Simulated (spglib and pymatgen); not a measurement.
ErMn12: a form to analyse

Consider the following.

```
ErMn12
1.0
   -4.21785     4.21785     2.44814
    4.21785    -4.21785     2.44814
    4.21785     4.21785    -2.44814
Er Mn
1 12
Direct
  0.00000   0.00000   0.00000
  0.50000   0.26975   0.76975
  0.50000   0.73025   0.23025
  0.26975   0.50000   0.76975
  0.73025   0.50000   0.23025
  0.00000   0.50000   0.00000
  0.50000   0.50000   0.50000
  0.50000   0.00000   0.00000
  0.00000   0.00000   0.50000
  0.00000   0.62863   0.62863
  0.00000   0.37137   0.37137
  0.62863   0.00000   0.62863
  0.37137   0.00000   0.37137
```

Task: What is the symmetry of this crystal? Give space group, standard cell and sites.

Result: Tetragonal, point group 4/mmm, Pearson symbol tI26; the primitive cell holds 13 atoms. Sites, in one of the equivalent choices of origin:

Space group I4/mmm (No. 139); a = 8.4357 Å, b = 8.4357 Å, c = 4.8963 Å, α = 90.00°, β = 90.00°, γ = 90.00°

```csv
atom,site,symmetry,x,y,z
Er,2a,4/mmm,0.0000,0.0000,0.0000
Mn,8j,m2m.,0.0000,0.2303,0.5000
Mn,8f,..2/m,0.2500,0.2500,0.2500
Mn,8i,m2m.,0.0000,0.3714,0.0000
```

Coordinates from mp-22482 of the Materials Project (computed, not measured). By spglib and pymatgen, symprec 0.01 Å.
